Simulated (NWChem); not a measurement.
System: C₂H₈BNO; SMILES CNBOC

```xyz
13

B      0.8017     0.0296     0.0000
H      1.9430    -0.3739     0.0000
N     -0.2625    -0.8888     0.0000
C     -0.1329    -2.3227     0.0000
H     -1.2203    -0.5573     0.0000
H     -0.5929    -2.7862    -0.8905
H     -0.5929    -2.7862     0.8905
H      0.9323    -2.5920     0.0000
O      0.6270     1.3854     0.0000
C     -0.6417     1.9675     0.0000
H     -1.2283     1.6878     0.8954
H     -0.5303     3.0619     0.0000
H     -1.2283     1.6878    -0.8954
```
Atoms are numbered in this order, from 1.

Program: NWChem. Pople sets run with spherical d functions. Structure relaxed at the PBE0/def2-SVP level. No frequency run checked for a minimum. GIAO values for the isolated, static molecule; σ is the absolute isotropic shielding, δ = σ(reference) − σ with the isolated reference molecule computed at the same levels (11B: boron trifluoride, 13C: tetramethylsilane, 1H: tetramethylsilane, 15N: ammonia, 17O: water).

For level PBE0/pcSseg-1:

```yaml
"δ N3 (ppm)": 86.5
"δ H5 (ppm)": 2.35
"δ O9 (ppm)": 89.4
"δ C10 (ppm)": 50.3
```

Task: How do the values read with level B3LYP/6-31G* instead?

Result: 
- δ N3 (ppm): 68.8
- δ H5 (ppm): 2.05
- δ O9 (ppm): 68.4
- δ C10 (ppm): 48.1
